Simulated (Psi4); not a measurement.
Br4Ge, charge -1, doublet, at a GFN2-xTB geometry (a state made from the parent by changing its charge; the spin is typed, not shown lowest) (a gas-phase anion, which may not be bound at this level), with bond 5-2 at 2.0 times its length. Base run: M06-2X/STO-3G (Psi4 1.11).

Geometry (Å):
```xyz
5

Br     2.1196    -1.3343     1.1903
Ge     0.2426     0.0957    -0.0571
Br    -1.0869    -1.6533    -1.2373
Br    -1.3045     0.7103     1.7998
Br    -0.1427     4.2839    -3.3441
```
Charge -1, spin multiplicity 2.
Orbitals are unrestricted.
All else is at Psi4's defaults (density fitting).
Base energy -12237.20920 Eh.

Variants of this job, named by their change:

```
change                        ΔE vs base (mEh)  SCF cycles  grid points  basis functions
----------------------------  ----------------  ----------  -----------  ---------------
base                                     0.000          21        99064               90
dft_radial_points = 150                 27.772          20       195314               90
dft_spherical_points = 590              -0.106          21       191677               90
e_convergence = 1e-10                    0.000          24        99064               90
d_convergence = 1e-8                     0.000          23        99064               90
scf_type = mem_df                        0.000          21        99064               90
d_convergence = 1e-10                    0.000          25        99064               90
dft_radial_points = 99                  25.338          20       129652               90
dft_radial_scheme = mura                21.556          20       103466               90
dft_radial_scheme = becke              -68.739          20        87665               90
df_basis_scf = cc-pvqz-jkfit            15.197          21        99064               90
ints_tolerance = 1e-8                    0.000          21        99064               90
df_basis_scf = cc-pvtz-jkfit            15.160          21        99064               90
```

Open shells are given as the SCF converged; they aren't shown to be the lowest states, and a large step between rows can be another state.

A gas-phase anion may not be bound at this level; its values then depend on the basis.
